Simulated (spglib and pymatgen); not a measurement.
An unreduced description of a crystal follows.

```xyz
4
Lattice="-13.0476 0.3127 1.0245 5.6332 -0.5974 -3.8458 12.1305 -2.7437 -4.0877" Properties=species:S:1:pos:R:3 pbc="T T T"
Er     1.9764    -1.9105    -4.9343
Li     5.6836    -1.7681    -3.5236
Se    10.3603    -1.9959    -4.7429
Se     1.0068    -1.5402    -2.3043
```

Q: Find the space group, the conventional cell and the occupied Wyckoff positions.

A: Trigonal, point group -3m, Pearson symbol hR4; the primitive cell holds 4 atoms. Sites, in one of the equivalent choices of origin:

Space group R-3m, hexagonal axes (No. 166); a = 4.017 Å, b = 4.017 Å, c = 19.327 Å, α = 90.00°, β = 90.00°, γ = 120.00°

| atom | site | symmetry | x | y | z |
|---|---|---|---|---|---|
| Li | 3b | -3m | 0.0000 | 0.0000 | 0.5000 |
| Er | 3a | -3m | 0.0000 | 0.0000 | 0.0000 |
| Se | 6c | 3m | 0.0000 | 0.0000 | 0.2496 |

The structure is the DFT-relaxed one (GGA, GGA+U or r2SCAN) of Materials Project entry mp-15797. By spglib and pymatgen, symprec 0.01 Å.
